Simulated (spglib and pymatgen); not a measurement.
Ce₃Bi₄Au₃ in I-43d

Space group I-43d (No. 220); a = 10.3398 Å, b = 10.3398 Å, c = 10.3398 Å, α = 90.00°, β = 90.00°, γ = 90.00°

```json
[
 {"atom": "Ce", "site": "12b", "symmetry": "-4..", "x": "0.1250", "y": "0.5000", "z": "0.2500"},
 {"atom": "Bi", "site": "16c", "symmetry": ".3.", "x": "0.1597", "y": "0.1597", "z": "0.1597"},
 {"atom": "Au", "site": "12a", "symmetry": "-4..", "x": "0.0000", "y": "0.2500", "z": "0.3750"}
]
```

Question: Describe the stacking of atomic layers parallel to (110) and the surface mesh of an ideal cut.

Answer: Surface mesh 8.955 Å × 8.955 Å, angle 109.5°, area 75.60 Å². The stacking repeats (up to a lateral shift) every 7.311 Å. Layers (atoms within 0.1 Å grouped), per mesh:

```tsv
layer	height (Å)	atoms	gap to next (Å)
1	0.00	Bi2	0.91
2	0.91	Au Ce	0.41
3	1.32	Bi	0.51
4	1.83	Au Ce	0.51
5	2.34	Bi	0.41
6	2.74	Au Ce	0.91
7	3.66	Bi2	0.91
8	4.57	Au Ce	0.41
9	4.98	Bi	0.51
10	5.48	Au Ce	0.51
11	5.99	Bi	0.41
12	6.40	Au Ce	0.91
```

The structure is the DFT-relaxed one (GGA, GGA+U or r2SCAN) of Materials Project entry mp-1105587. Worked out with spglib and pymatgen to 0.01 Å.
